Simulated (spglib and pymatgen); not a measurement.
```cif
data_Lu4O12Rb12
_chemical_formula_sum 'Rb12 Lu4 O12'
_space_group_name_H-M_alt 'P21/c'
_space_group_IT_number 14
_space_group_name_Hall '-P 2ybc'
_cell_length_a 7.71863
_cell_length_b 7.24481
_cell_length_c 11.54513
_cell_angle_alpha 90.000
_cell_angle_beta 93.929
_cell_angle_gamma 90.000
loop_
_atom_site_label
_atom_site_type_symbol
_atom_site_symmetry_multiplicity
_atom_site_Wyckoff_symbol
_atom_site_fract_x
_atom_site_fract_y
_atom_site_fract_z
_atom_site_occupancy
Rb1 Rb 4 e 0.14139 0.16389 0.07797 1
Rb2 Rb 4 e 0.43368 0.37805 0.34291 1
Rb3 Rb 4 e 0.12462 0.69502 0.18980 1
Lu1 Lu 4 e 0.65847 0.41203 0.06838 1
O1 O 4 e 0.75294 0.15027 0.04627 1
O2 O 4 e 0.38917 0.44888 0.09214 1
O3 O 4 e 0.19874 0.05496 0.30710 1
```

Q: List the strongest reflections for Co Kα radiation (λ = 1.79026 Å).

A: Simulated powder pattern, Co Kα, λ = 1.79026 Å (kinematic, ideal powder, no thermal factors, no anomalous dispersion; the 30 strongest lines at most, above 1 %, up to 2θ = 90°):

```json
[
 {"2θ (°)": "13.35", "d (Å)": "7.700", "I/Imax (%)": "14", "hkl": "(100)"},
 {"2θ (°)": "16.79", "d (Å)": "6.133", "I/Imax (%)": "27", "hkl": "(011)"},
 {"2θ (°)": "17.88", "d (Å)": "5.759", "I/Imax (%)": "9.5", "hkl": "(002)"},
 {"2θ (°)": "19.53", "d (Å)": "5.277", "I/Imax (%)": "9.5", "hkl": "(110)"},
 {"2θ (°)": "21.12", "d (Å)": "4.885", "I/Imax (%)": "25", "hkl": "(-1 1 1)"},
 {"2θ (°)": "21.63", "d (Å)": "4.771", "I/Imax (%)": "14", "hkl": "(-1 0 2)"},
 {"2θ (°)": "31.41", "d (Å)": "3.307", "I/Imax (%)": "20", "hkl": "(-2 0 2)"},
 {"2θ (°)": "31.70", "d (Å)": "3.278", "I/Imax (%)": "15", "hkl": "(120)"},
 {"2θ (°)": "32.74", "d (Å)": "3.176", "I/Imax (%)": "48", "hkl": "(-1 1 3)"},
 {"2θ (°)": "33.25", "d (Å)": "3.129", "I/Imax (%)": "100", "hkl": "(121)"},
 {"2θ (°)": "33.52", "d (Å)": "3.104", "I/Imax (%)": "55", "hkl": "(202)"},
 {"2θ (°)": "34.62", "d (Å)": "3.009", "I/Imax (%)": "46", "hkl": "(-2 1 2)"},
 {"2θ (°)": "36.15", "d (Å)": "2.885", "I/Imax (%)": "9.7", "hkl": "(-1 2 2)"},
 {"2θ (°)": "39.09", "d (Å)": "2.676", "I/Imax (%)": "50", "hkl": "(014)"},
 {"2θ (°)": "39.66", "d (Å)": "2.638", "I/Imax (%)": "8.0", "hkl": "(104)+(220)"},
 {"2θ (°)": "39.72", "d (Å)": "2.635", "I/Imax (%)": "7.0", "hkl": "(023)"},
 {"2θ (°)": "41.17", "d (Å)": "2.546", "I/Imax (%)": "6.3", "hkl": "(221)"},
 {"2θ (°)": "41.45", "d (Å)": "2.530", "I/Imax (%)": "12", "hkl": "(-1 2 3)"},
 {"2θ (°)": "43.81", "d (Å)": "2.399", "I/Imax (%)": "22", "hkl": "(-3 1 1)"},
 {"2θ (°)": "50.61", "d (Å)": "2.094", "I/Imax (%)": "6.4", "hkl": "(320)"},
 {"2θ (°)": "50.95", "d (Å)": "2.081", "I/Imax (%)": "15", "hkl": "(-3 2 1)"},
 {"2θ (°)": "51.09", "d (Å)": "2.076", "I/Imax (%)": "17", "hkl": "(115)"},
 {"2θ (°)": "53.35", "d (Å)": "1.994", "I/Imax (%)": "8.9", "hkl": "(-1 3 3)"},
 {"2θ (°)": "54.64", "d (Å)": "1.950", "I/Imax (%)": "6.3", "hkl": "(-2 3 2)"},
 {"2θ (°)": "55.42", "d (Å)": "1.925", "I/Imax (%)": "8.2", "hkl": "(400)"},
 {"2θ (°)": "57.86", "d (Å)": "1.850", "I/Imax (%)": "7.6", "hkl": "(034)"},
 {"2θ (°)": "59.76", "d (Å)": "1.797", "I/Imax (%)": "14", "hkl": "(323)"},
 {"2θ (°)": "62.52", "d (Å)": "1.725", "I/Imax (%)": "8.5", "hkl": "(-3 1 5)"},
 {"2θ (°)": "66.62", "d (Å)": "1.630", "I/Imax (%)": "7.1", "hkl": "(216)"},
 {"2θ (°)": "67.45", "d (Å)": "1.612", "I/Imax (%)": "7.7", "hkl": "(-4 1 4)"}
]
```

Structure: Materials Project mp-772821, relaxed with DFT. Worked out with spglib and pymatgen to 0.01 Å.
